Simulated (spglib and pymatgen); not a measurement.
Total pair distribution g(r) of the ideal crystal, all pairs weighted alike, broadened by a Gaussian of σ = 0.08 Å:

(r (Å), g(r)): (1.4, 0.00); (1.5, 0.03); (1.6, 0.58); (1.7, 2.12); (1.8, 1.63); (1.9, 0.27); (2.0, 0.03); (2.1, 0.31); (2.2, 1.23); (2.3, 1.71); (2.4, 1.06); (2.5, 1.11); (2.6, 0.98); (2.7, 0.56); (2.8, 1.20); (2.9, 1.52); (3.0, 0.88); (3.1, 1.02); (3.2, 1.34); (3.3, 0.96); (3.4, 0.56); (3.5, 0.46); (3.6, 0.81); (3.7, 0.81); (3.8, 1.58); (3.9, 1.72); (4.0, 0.53); (4.1, 0.37); (4.2, 1.01); (4.3, 1.28); (4.4, 1.25); (4.5, 1.24); (4.6, 1.59); (4.7, 1.41); (4.8, 0.94); (4.9, 0.62); (5.0, 0.59); (5.1, 0.75); (5.2, 1.08); (5.3, 1.44); (5.4, 1.11); (5.5, 0.72); (5.6, 0.42); (5.7, 0.40); (5.8, 1.09); (5.9, 2.06); (6.0, 1.54)

Q: Which structure gives this pair distribution?
A. CaV4(AgO6)2, P4/nbm, origin choice 1 (No. 125), a = b = 10.5205 Å, c = 5.0829 Å, α = β = γ = 90.00°
B. CaZr(SO4)3, R3c, hexagonal axes (No. 161), a = b = 9.1224 Å, c = 23.3736 Å, α = β = 90.00°, γ = 120.00°
C. CaZrV2O8, I-4m2 (No. 119), a = b = 7.1149 Å, c = 6.2366 Å, α = β = γ = 90.00°
D. CaZr4(PO4)6, R-3, hexagonal axes (No. 148), a = b = 8.9462 Å, c = 22.9036 Å, α = β = 90.00°, γ = 120.00°

A: C, CaZrV2O8, I-4m2 (No. 119), a = b = 7.1149 Å, c = 6.2366 Å, α = β = γ = 90.00°

Other candidates: CaZr4(PO4)6, DFT-relaxed, Materials Project mp-556440; CaV4(AgO6)2, DFT-relaxed, Materials Project mp-16967; CaZr(SO4)3, DFT-relaxed, Materials Project mp-2713932.

The structure is the DFT-relaxed one (GGA, GGA+U or r2SCAN) of Materials Project entry mp-1226968. By spglib and pymatgen, symprec 0.01 Å.
